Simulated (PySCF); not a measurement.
Gas-phase reaction: 4 H2BNH2 = B2H6 + 2 HBNH + 2 NH3

Energies from PySCF, thermal terms from the rigid-rotor harmonic-oscillator model, ideal gas at 1 bar. † marks an energy on the PBE0/def2-TZVP geometry and frequencies; other levels use their own. MP2 freezes the core. 6-31G* has spherical d functions here. All species are closed-shell singlets. B3LYP is the form with VWN-RPA correlation. H2BNH2, HBNH: computed as isolated molecules; such fragments, hydroxides, amides, oligomers or adducts are transient or little studied in the gas. MP2 isn't extrapolated to the basis-set limit; its ΔH°(298 K) is 408.4 kJ in def2-SVP and 376.6 kJ in def2-TZVPP. The harmonic model lacks anharmonicity and excited electronic states, which grow with temperature; levels with a mode under 35 cm⁻¹ are left out.

| level | ΔE electronic, kJ | ΔH°(298 K), kJ | ΔS°(298 K), J/K | ΔG°(1400 K), kJ |
|---|---|---|---|---|
| B3LYP/def2-TZVP† | 417 | 400 | 124 | 213 |
| HF/6-31G* | 505 | 491 | 117 | 317 |
| M06-2X/def2-TZVP† | 425 | 408 | 124 | 220 |
| MP2/def2-SVP† | 426 | 408 | 124 | 221 |
| PBE/def2-SVP | 436 | 420 | 124 | 236 |
| PBE/def2-TZVP† | 397 | 380 | 124 | 192 |
| PBE0/def2-SVP† | 458 | 440 | 124 | 253 |
| PBE0/def2-TZVP | 422 | 405 | 124 | 217 |
| r2SCAN/def2-TZVP† | 412 | 395 | 124 | 207 |
| LDA/def2-TZVP† | 426 | 408 | 124 | 221 |
| ωB97M-V/def2-TZVP† | 417 | 400 | 124 | 212 |
ΔH° is lowest at PBE/def2-TZVP† and highest at HF/6-31G*. No reference value is set beside these.
